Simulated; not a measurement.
# Surface energy of the YC(100) slab, the mean of its two faces: levels of theory

Consider the surface energy of the YC(100) slab, the mean of its two faces. Reaction: 4 YC (rock salt) → cell A.

A: a slab of YC (rock salt, Fm-3m) cut along (100), 8 atoms, oblique cell of 3.60 × 5.08 Å (12.9 Å²), symmetry P4/nmm within 0.02 Å, 7.6 Å thick under 16 Å of vacuum, in-plane vectors held at the crystal's; planes from bottom to top: YC × 4; all atoms within 0.5 Å of the crystal's sites, in a cell too small to show a reconstruction; the host is a structure built by hand that this text hasn't matched to a measured one; spin state with PBE: run without spin.

Method: PAW, neutral cells at 0 K with nuclei at rest, on structures from PBE. The program runs with its default PAW set. Other levels take these structures. The lattices are those relaxed with PBE, so at other levels the solids can be strained, which adds to the spread. A dispersion term (D3(BJ), or D4 for r2SCAN) was computed beside these levels and is taken off wherever the name lacks it.

```tsv
Method	value (J/m²)
PBE	1.05
PBE+D3(BJ)	[?]
LDA	[?]
PBEsol	1.21
RPBE	0.91
```

**Question.** Fill in the missing entries.

**Answer.** 
- PBE+D3(BJ), value (J/m²): 1.39
- LDA, value (J/m²): 1.32

The levels shown span 0.48 J/m², from RPBE (0.91) to PBE+D3(BJ) (1.39).
